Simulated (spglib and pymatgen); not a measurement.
This cell was written in a non-standard basis with a shifted origin.

```cif
data_B16Mn4
_chemical_formula_sum 'B16 Mn4'
_space_group_name_H-M_alt 'P 1'
_space_group_IT_number 1
_cell_length_a 7.91820
_cell_length_b 7.60048
_cell_length_c 7.62428
_cell_angle_alpha 45.265
_cell_angle_beta 79.474
_cell_angle_gamma 41.096
loop_
_space_group_symop_operation_xyz
  'x, y, z'
loop_
_atom_site_label
_atom_site_type_symbol
_atom_site_fract_x
_atom_site_fract_y
_atom_site_fract_z
_atom_site_occupancy
B1 B 0.27696 0.16616 0.63839 1
B2 B 0.42406 0.76026 0.53447 1
B3 B 0.89974 0.57725 0.29387 1
B4 B 0.91424 0.52888 0.77567 1
B5 B 0.87431 0.11009 0.78586 1
B6 B 0.81082 0.86768 0.90873 1
B7 B 0.26436 0.68458 0.13829 1
B8 B 0.89020 0.05874 0.26413 1
B9 B 0.15832 0.31867 0.05245 1
B10 B 0.80128 0.34917 0.87899 1
B11 B 0.82671 0.81633 0.38700 1
B12 B 0.78678 0.39754 0.39719 1
B13 B 0.54270 0.60775 0.12041 1
B14 B 0.13409 0.85031 0.54564 1
B15 B 0.56693 0.07611 0.62722 1
B16 B 0.43666 0.24184 0.03457 1
Mn1 Mn 0.34473 0.69766 0.35835 1
Mn2 Mn 0.35629 0.22876 0.81451 1
Mn3 Mn 0.35747 0.22758 0.31569 1
Mn4 Mn 0.34355 0.69884 0.85717 1
```

Reduce this cell to its standard setting and name the space group.

Monoclinic, point group 2/m, Pearson symbol mP20; the primitive cell holds 20 atoms. Sites, in one of the equivalent choices of origin:

Space group P2₁/c (No. 14); a = 5.4217 Å, b = 5.3266 Å, c = 5.4550 Å, α = 90.00°, β = 114.82°, γ = 90.00°

```tsv
atom	site	symmetry	x	y	z
Mn	4e	1	0.2713	0.0006	0.2777
B	4e	1	0.1294	0.3186	0.3745
B	4e	1	0.6352	0.1871	0.3620
B	4e	1	0.3293	0.3701	0.1756
B	4e	1	0.8367	0.1293	0.1582
```

Structure: Materials Project mp-1106184, relaxed with DFT. Worked out with spglib and pymatgen to 0.01 Å.
